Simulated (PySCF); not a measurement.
Gas-phase reaction: 2 Sb(CH₃)₃ + 6 C → Sb₂ + 3 C₄H₆ (butadiene)

Method: PySCF energies (xtb for GFN2) plus ideal-gas RRHO corrections (1 bar). † marks an energy on the PBE0/def2-TZVP geometry and frequencies; other levels use their own. MP2 freezes the core. Open shells (unrestricted): C (multiplicity 3, electronic degeneracy 9); the rest are closed-shell singlets. GFN2 has no spin-polarisation term. Spin-orbit splitting is ignored; it lowers the true energy and changes the entropy of C. Sb: scalar-relativistic def2 core potential, no spin-orbit coupling. MP2 isn't extrapolated to the basis-set limit; its ΔH°(298 K) is -3846.8 kJ in def2-SVP and -3799.1 kJ in def2-TZVPP. The harmonic model lacks anharmonicity and excited electronic states, which grow with temperature; levels with a mode under 35 cm⁻¹ are left out. Internal rotation in C₄H₆ (butadiene) is treated as a harmonic vibration of one conformer, which makes the entropy rough. Soft modes under 120 cm⁻¹ make the harmonic entropy rough for Sb(CH₃)₃.

```json
[
 {"level": "BLYP/def2-TZVP†", "ΔE electronic, kJ": "-3909", "ΔH°(298 K), kJ": "-3835", "ΔS°(298 K), J/K": "-579", "ΔG°(1200 K), kJ": "-3085"},
 {"level": "GFN2-xTB", "ΔE electronic, kJ": "-5160", "ΔH°(298 K), kJ": "-5097", "ΔS°(298 K), J/K": "-582", "ΔG°(1200 K), kJ": "-4349"},
 {"level": "MP2/def2-TZVPP†", "ΔE electronic, kJ": "-3873", "ΔH°(298 K), kJ": "-3799", "ΔS°(298 K), J/K": "-579", "ΔG°(1200 K), kJ": "-3049"},
 {"level": "PBE0/def2-TZVP", "ΔE electronic, kJ": "-3912", "ΔH°(298 K), kJ": "-3838", "ΔS°(298 K), J/K": "-579", "ΔG°(1200 K), kJ": "-3088"},
 {"level": "r2SCAN/def2-TZVP†", "ΔE electronic, kJ": "-3854", "ΔH°(298 K), kJ": "-3780", "ΔS°(298 K), J/K": "-579", "ΔG°(1200 K), kJ": "-3030"}
]
```
ΔH° is lowest at GFN2-xTB and highest at r2SCAN/def2-TZVP†. No reference value is set beside these.
